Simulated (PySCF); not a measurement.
Gas-phase reaction: CH3CO (acetyl) + C4H8 (trans-2-butene) = C3H8O (1-propanol) + C3H3 (propargyl)

Method: PySCF energies plus ideal-gas RRHO corrections (1 bar). The comparison is the NASA 1993 polynomial table, which mixes measured and estimated data. † marks an energy on the PBE0/def2-TZVP geometry and frequencies. MP2 freezes the core. Open shells (unrestricted): CH3CO (acetyl) (multiplicity 2), C3H3 (propargyl) (multiplicity 2); the rest are closed-shell singlets. MP2 isn't extrapolated to the basis-set limit. The table's entry may be an old estimate for CH3CO (acetyl), C4H8 (trans-2-butene), C3H8O (1-propanol), C3H3 (propargyl) (not checked at source). Warning, spin contamination: C3H3 (propargyl) (MP2/def2-SVP†).

MP2/def2-SVP† gives ΔH°(298 K) = 169.0 kJ.

Question: What does ωB97X-V/def2-TZVP† give, and where does the table lie?

Answer: ωB97X-V/def2-TZVP†: 132.2 kJ. Table: 124.4 kJ.
